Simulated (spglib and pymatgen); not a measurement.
## Ce$_{3}$Rh$_{2}$ structure problem

A powder of Ce₃Rh₂ is trigonal.

Simulated powder pattern, Cu Kα, λ = 1.54184 Å (kinematic, ideal powder, no thermal factors, no anomalous dispersion; the 18 strongest lines at most, above 1 %, up to 2θ = 90°):

```csv
2θ (°),I/Imax (%)
12.89,13
29.56,34
31.79,62
32.14,23
32.59,38
33.19,100
35.64,71
38.34,68
38.73,66
43.52,13
51.67,20
54.04,18
54.94,21
55.73,12
56.10,15
57.68,16
72.07,13
76.72,13
```

**Question.** Assign Miller indices and find the cell.

**Answer.** Centring R, a = 8.7272 Å, b = 8.7272 Å, c = 16.4861 Å, α = 90.00°, β = 90.00°, γ = 120.00°. Lines: 12.89° (1 0 -1 1), 29.56° (0 1 -1 5), 31.79° (3 -1 -2 1)+(2 1 -3 1), 32.14° (0 2 -2 4), 32.59° (0006), 33.19° (3 -2 -1 2)+(1 2 -3 2), 35.64° (3 0 -3 0), 38.34° (2 1 -3 4)+(3 -1 -2 4), 38.73° (2 -1 -1 6)+(1 1 -2 6), 43.52° (1 3 -4 1)+(4 -3 -1 1), 51.67° (3 1 -4 5)+(4 -1 -3 5), 54.04° (2 3 -5 2)+(5 -3 -2 2), 54.94° (1 2 -3 8)+(3 -2 -1 8), 55.73° (4 1 -5 0)+(1 4 -5 0), 56.10° (0 4 -4 5), 57.68° (5 -2 -3 4)+(3 2 -5 4), 72.07° (2 -1 -1 12)+(1 1 -2 12), 76.72° (4 0 -4 10). The structure behind the pattern has space group R-3, hexagonal axes (No. 148); the lines alone need not fix it.

The structure is the DFT-relaxed one (GGA, GGA+U or r2SCAN) of Materials Project entry mp-1103692. By spglib and pymatgen, symprec 0.01 Å.
